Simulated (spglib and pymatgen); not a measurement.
Given:

```yaml
crystal:
  lattice:
    - [6.78095, 0.00000, 0.00000]
    - [0.00000, 7.86797, 0.00000]
    - [-5.93309, 0.00000, 9.36053]
  atoms:
    - { symbol: Ba, position: [0.35660, 0.85570, 0.10500] }
    - { symbol: Ba, position: [0.64340, 0.14430, 0.89500] }
    - { symbol: Ba, position: [0.64340, 0.35570, 0.39500] }
    - { symbol: Ba, position: [0.35660, 0.64430, 0.60500] }
    - { symbol: Ba, position: [0.96380, 0.95160, 0.68190] }
    - { symbol: Ba, position: [0.03620, 0.04840, 0.31810] }
    - { symbol: Ba, position: [0.03620, 0.45160, 0.81810] }
    - { symbol: Ba, position: [0.96380, 0.54840, 0.18190] }
    - { symbol: H, position: [0.57230, 0.95760, 0.38350] }
    - { symbol: H, position: [0.42770, 0.04240, 0.61650] }
    - { symbol: H, position: [0.42770, 0.45760, 0.11650] }
    - { symbol: H, position: [0.57230, 0.54240, 0.88350] }
    - { symbol: H, position: [0.19770, 0.14970, 0.97700] }
    - { symbol: H, position: [0.80230, 0.85030, 0.02300] }
    - { symbol: H, position: [0.80230, 0.64970, 0.52300] }
    - { symbol: H, position: [0.19770, 0.35030, 0.47700] }
    - { symbol: H, position: [0.18340, 0.27280, 0.11980] }
    - { symbol: H, position: [0.81660, 0.72720, 0.88020] }
    - { symbol: H, position: [0.81660, 0.77280, 0.38020] }
    - { symbol: H, position: [0.18340, 0.22720, 0.61980] }
    - { symbol: H, position: [0.53830, 0.26200, 0.59300] }
    - { symbol: H, position: [0.46170, 0.73800, 0.40700] }
    - { symbol: H, position: [0.46170, 0.76200, 0.90700] }
    - { symbol: H, position: [0.53830, 0.23800, 0.09300] }
    - { symbol: O, position: [0.70300, 0.00510, 0.38090] }
    - { symbol: O, position: [0.29700, 0.99490, 0.61910] }
    - { symbol: O, position: [0.29700, 0.50510, 0.11910] }
    - { symbol: O, position: [0.70300, 0.49490, 0.88090] }
    - { symbol: O, position: [0.26490, 0.13930, 0.91750] }
    - { symbol: O, position: [0.73510, 0.86070, 0.08250] }
    - { symbol: O, position: [0.73510, 0.63930, 0.58250] }
    - { symbol: O, position: [0.26490, 0.36070, 0.41750] }
    - { symbol: O, position: [0.11440, 0.16000, 0.10620] }
    - { symbol: O, position: [0.88560, 0.84000, 0.89380] }
    - { symbol: O, position: [0.88560, 0.66000, 0.39380] }
    - { symbol: O, position: [0.11440, 0.34000, 0.60620] }
    - { symbol: O, position: [0.68510, 0.20460, 0.65900] }
    - { symbol: O, position: [0.31490, 0.79540, 0.34100] }
    - { symbol: O, position: [0.31490, 0.70460, 0.84100] }
    - { symbol: O, position: [0.68510, 0.29540, 0.15900] }
```

Q: Determine the space group and list the independent atoms.

A: Monoclinic, point group 2/m, Pearson symbol mP40; the primitive cell holds 40 atoms. Sites, in one of the equivalent choices of origin:

Space group P2₁/c (No. 14); a = 6.781 Å, b = 7.868 Å, c = 11.082 Å, α = 90.00°, β = 122.37°, γ = 90.00°

```json
[
 {"atom": "Ba", "site": "4e", "symmetry": "1", "x": "0.3566", "y": "0.8557", "z": "0.1050"},
 {"atom": "Ba", "site": "4e", "symmetry": "1", "x": "0.0362", "y": "0.0484", "z": "0.3181"},
 {"atom": "H", "site": "4e", "symmetry": "1", "x": "0.4277", "y": "0.4576", "z": "0.1165"},
 {"atom": "H", "site": "4e", "symmetry": "1", "x": "0.1977", "y": "0.3503", "z": "0.4770"},
 {"atom": "H", "site": "4e", "symmetry": "1", "x": "0.1834", "y": "0.2728", "z": "0.1198"},
 {"atom": "H", "site": "4e", "symmetry": "1", "x": "0.5383", "y": "0.2380", "z": "0.0930"},
 {"atom": "O", "site": "4e", "symmetry": "1", "x": "0.2970", "y": "0.5051", "z": "0.1191"},
 {"atom": "O", "site": "4e", "symmetry": "1", "x": "0.2649", "y": "0.3607", "z": "0.4175"},
 {"atom": "O", "site": "4e", "symmetry": "1", "x": "0.1144", "y": "0.1600", "z": "0.1062"},
 {"atom": "O", "site": "4e", "symmetry": "1", "x": "0.6851", "y": "0.2954", "z": "0.1590"}
]
```

Structure: Materials Project mp-626973, relaxed with DFT. (spglib and pymatgen; tolerance 0.01 Å.)
